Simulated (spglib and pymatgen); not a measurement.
Simulated powder pattern, Cu Kα1, λ = 1.54056 Å (kinematic, ideal powder, no thermal factors, no anomalous dispersion; the 14 strongest lines at most, above 1 %, up to 2θ = 90°):

```tsv
2θ (°)	I/Imax (%)
11.48	18
24.35	100
31.68	59
37.53	50
41.33	35
44.52	8.7
45.24	20
49.91	17
57.04	14
60.19	18
61.78	16
64.08	16
67.71	9.2
70.30	15
```

Q: Which structure gives this pattern?
A) Yb(MgBi)2, P-3m1 (No. 164), a = b = 4.7895 Å, c = 7.7002 Å, α = β = 90.00°, γ = 120.00°
B) YbCuBi, P6₃mc (No. 186), a = b = 4.6359 Å, c = 7.6028 Å, α = β = 90.00°, γ = 120.00°
C) YbMgAu, Pnma (No. 62), a = 7.2954 Å, b = 4.4311 Å, c = 8.7054 Å, α = β = γ = 90.00°
D) YbMgPd, Pnma (No. 62), a = 7.3899 Å, b = 4.1877 Å, c = 8.5690 Å, α = β = γ = 90.00°

A: A, Yb(MgBi)2, P-3m1 (No. 164), a = b = 4.7895 Å, c = 7.7002 Å, α = β = 90.00°, γ = 120.00°

Other candidates: YbMgPd, DFT-relaxed, Materials Project mp-11098; YbCuBi, DFT-relaxed, Materials Project mp-22953; YbMgAu, DFT-relaxed, Materials Project mp-11080.

Structure: Materials Project mp-1068042, relaxed with DFT. (spglib and pymatgen; tolerance 0.01 Å.)
